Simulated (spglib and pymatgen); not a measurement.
**Ca2SnN2 structure problem**

Ca2SnN2: orthorhombic, a = 5.1296 Å, b = 11.2782 Å, c = 12.1304 Å, α = 90.00°, β = 90.00°, γ = 90.00°.

### Question
Compute d for (1 3 -1) and (213) and their interplanar angle.

### Answer
d(1 3 -1) = 2.942 Å, d(213) = 2.127 Å, angle between normals 60.3°; both lie in the zone [2 -1 -1].

### Question
Give the spacings of the planes (1 3 -2) and (221) and the angle between them.

### Answer
d(1 3 -2) = 2.712 Å, d(221) = 2.293 Å, angle between normals 47.0°; both lie in the zone [7 -5 -4].

### Question
Compute d for (3 -2 2) and (-1 1 3) and their interplanar angle.

### Answer
d(3 -2 2) = 1.580 Å, d(-1 1 3) = 3.057 Å, angle between normals 115.4°; both lie in the zone [-8 -11 1].

Coordinates from mp-1029915 of the Materials Project (computed, not measured). By spglib and pymatgen, symprec 0.01 Å.
